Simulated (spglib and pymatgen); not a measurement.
Space group Pnma (No. 62); a = 5.380 Å, b = 7.492 Å, c = 5.256 Å, α = 90.00°, β = 90.00°, γ = 90.00°

```
atom  site  symmetry       x       y       z
----  ----  --------  ------  ------  ------
Sm      4c       .m.  0.0541  0.2500  0.9881
Co      4b        -1  0.0000  0.0000  0.5000
O       4c       .m.  0.4857  0.2500  0.0802
O       8d         1  0.2070  0.5421  0.2049
```

The cell is strained by -3 % along [111]; perpendicular directions and fractional coordinates are kept.

Task: What space group results, and how do the sites split?

Result: Triclinic, point group -1 (order 2, from 8), Pearson symbol aP20. Geometry alone; nothing is said of energy. Sites in one of the equivalent settings:

Space group P-1 (No. 2); a = 5.2173 Å, b = 5.3391 Å, c = 7.3812 Å, α = 91.24°, β = 91.21°, γ = 90.86°

```json
[
 {"atom": "Sm", "site": "2i", "symmetry": "1", "x": "0.5119", "y": "0.5541", "z": "0.2500"},
 {"atom": "Sm", "site": "2i", "symmetry": "1", "x": "0.9881", "y": "0.0541", "z": "0.2500"},
 {"atom": "Co", "site": "1d", "symmetry": "-1", "x": "0.5000", "y": "0.0000", "z": "0.0000"},
 {"atom": "Co", "site": "1c", "symmetry": "-1", "x": "0.0000", "y": "0.5000", "z": "0.0000"},
 {"atom": "Co", "site": "1g", "symmetry": "-1", "x": "0.0000", "y": "0.5000", "z": "0.5000"},
 {"atom": "Co", "site": "1f", "symmetry": "-1", "x": "0.5000", "y": "0.0000", "z": "0.5000"},
 {"atom": "O", "site": "2i", "symmetry": "1", "x": "0.5802", "y": "0.0143", "z": "0.7500"},
 {"atom": "O", "site": "2i", "symmetry": "1", "x": "0.0802", "y": "0.4857", "z": "0.2500"},
 {"atom": "O", "site": "2i", "symmetry": "1", "x": "0.2049", "y": "0.2070", "z": "0.9579"},
 {"atom": "O", "site": "2i", "symmetry": "1", "x": "0.7049", "y": "0.2930", "z": "0.0421"},
 {"atom": "O", "site": "2i", "symmetry": "1", "x": "0.7049", "y": "0.2930", "z": "0.4579"},
 {"atom": "O", "site": "2i", "symmetry": "1", "x": "0.2049", "y": "0.2070", "z": "0.5421"}
]
```

Structure: Materials Project mp-20016, relaxed with DFT. Worked out with spglib and pymatgen to 0.01 Å.
